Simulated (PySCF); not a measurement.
C2H4BF3, SMILES B(C)C(F)(F)F.

Geometry: r2SCAN-D4/def2-SVP. This is a generated structure with no PubChem entry under its InChIKey; it may be hypothetical.

All values below come from r2SCAN-D4/def2-SVP run with PySCF.

Harmonic, unscaled wavenumbers; measured fundamentals usually lie a few per cent lower.

| mode | ν (cm⁻¹) | IR (km/mol) | moving atoms (share of kinetic energy) |
|---|---|---|---|
| 1 | 34 | 0.0 | F 41 %, H 25 %, C 24 %, B 10 % |
| 2 | 113 | 1.9 | H 86 %, F 9 % |
| 3 | 200 | 1.8 | F 44 %, C 27 %, H 26 % |
| 4 | 267 | 3.6 | F 42 %, H 28 %, B 23 % |
| 5 | 370 | 2.5 | F 50 %, C 23 %, H 15 %, B 13 % |
| 6 | 497 | 0.4 | H 57 %, F 31 %, C 8 % |
| 7 | 518 | 5.3 | F 84 %, C 8 % |
| 8 | 533 | 5.2 | F 52 %, H 35 %, C 10 % |
| 9 | 582 | 17.0 | F 44 %, B 30 %, H 19 % |
| 10 | 765 | 0.2 | F 66 %, H 17 %, C 11 % |
| 11 | 872 | 25.1 | H 67 %, F 15 %, B 10 %, C 9 % |
| 12 | 919 | 60.3 | H 47 %, B 40 %, C 9 % |
| 13 | 1033 | 16.0 | H 53 %, B 26 %, C 20 % |
| 14 | 1095 | 220.2 | C 70 %, F 27 % |
| 15 | 1123 | 216.9 | C 37 %, H 27 %, B 20 %, F 16 % |
| 16 | 1174 | 174.6 | C 59 %, H 20 %, F 15 % |
| 17 | 1289 | 98.7 | H 60 %, C 35 % |
| 18 | 1369 | 11.3 | H 40 %, C 38 %, B 17 % |
| 19 | 1402 | 24.3 | H 70 %, C 17 %, B 11 % |
| 20 | 1438 | 6.6 | H 86 %, C 10 % |
| 21 | 2638 | 100.8 | H 91 %, B 9 % |
| 22 | 2987 | 5.7 | H 95 % |
| 23 | 3103 | 4.5 | H 93 % |
| 24 | 3171 | 2.0 | H 90 %, C 10 % |
